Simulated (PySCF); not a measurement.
Gas-phase reaction: Ge2H6 ⇌ 2 GeH2 + H2

Method: PySCF energies plus ideal-gas RRHO corrections (1 bar). † marks an energy on the PBE0/def2-TZVP geometry and frequencies; other levels use their own. MP2 and CCSD(T) freeze the core. 6-31G* has spherical d functions here. All species are closed-shell singlets. B3LYP is the form with VWN-RPA correlation. Ge: all electrons, no relativistic terms. GeH2: computed as isolated molecules; such fragments, hydroxides, amides, oligomers or adducts are transient or little studied in the gas. MP2 isn't extrapolated to the basis-set limit; its ΔH°(298 K) is 388.9 kJ in def2-SVP and 398.9 kJ in def2-TZVPP. CCSD(T) isn't extrapolated to the basis-set limit; its ΔH°(298 K) is 357.4 kJ in def2-SVP and 373.9 kJ in def2-TZVPP. The harmonic model lacks anharmonicity and excited electronic states, which grow with temperature; levels with a mode under 35 cm⁻¹ are left out. Internal rotation in Ge2H6 is treated as a harmonic vibration of one conformer, which makes the entropy rough.

```
level              ΔE electronic, kJ  ΔH°(298 K), kJ  ΔS°(298 K), J/K  ΔG°(2000 K), kJ
-----------------  -----------------  --------------  ---------------  ---------------
B3LYP/6-31G*                     341             316              270             -208
CCSD(T)/def2-SVP†                383             357              271             -169
HF/def2-TZVP†                    352             326              271             -200
M06-2X/def2-TZVP†                367             341              271             -185
MP2/def2-TZVPP†                  424             399              271             -127
PBE/def2-SVP                     391             367              270             -156
PBE/def2-TZVP†                   380             355              271             -171
PBE0/def2-SVP†                   413             388              271             -138
PBE0/def2-TZVP                   402             377              271             -150
r2SCAN/def2-TZVP†                415             390              271             -137
LDA/def2-TZVP†                   463             437              271              -89
```
ΔH° is lowest at B3LYP/6-31G* and highest at LDA/def2-TZVP†. No reference value is set beside these.
